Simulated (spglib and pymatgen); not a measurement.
**EuGe2 structure problem**

A powder of EuGe2 is trigonal.

Simulated powder pattern, Cu Kα, λ = 1.54184 Å (kinematic, ideal powder, no thermal factors, no anomalous dispersion; the 18 strongest lines at most, above 1 %, up to 2θ = 90°):

| 2θ (°) | I/Imax (%) |
|---|---|
| 23.57 | 12 |
| 31.57 | 100 |
| 41.44 | 42 |
| 42.12 | 13 |
| 48.22 | 1.8 |
| 48.83 | 4.0 |
| 53.01 | 23 |
| 60.57 | 27 |
| 65.42 | 1.4 |
| 65.92 | 1.6 |
| 69.43 | 20 |
| 70.40 | 9.7 |
| 75.58 | 7.0 |
| 80.93 | 1.9 |
| 85.12 | 5.9 |

**Question.** What lattice and cell parameters give these lines?

**Answer.** Centring P, a = b = 4.3582 Å, c = 4.2906 Å, α = β = 90.00°, γ = 120.00°. Lines: 23.57° (1 0 -1 0), 31.57° (0 1 -1 1)+(1 0 -1 1), 41.44° (1 1 -2 0), 42.12° (0002), 48.22° (2 0 -2 0), 48.83° (1 0 -1 2)+(0 1 -1 2), 53.01° (2 0 -2 1)+(0 2 -2 1), 60.57° (1 1 -2 2), 65.42° (2 1 -3 0), 65.92° (0 2 -2 2)+(2 0 -2 2), 69.43° (1 2 -3 1)+(2 1 -3 1), 70.40° (0 1 -1 3)+(1 0 -1 3), 75.58° (3 0 -3 0), 80.93° (2 1 -3 2)+(1 2 -3 2), 85.12° (2 0 -2 3)+(0 2 -2 3). The structure behind the pattern has space group P-3m1 (No. 164); the lines alone need not fix it.

Coordinates from mp-22116 of the Materials Project (computed, not measured). (spglib and pymatgen; tolerance 0.01 Å.)
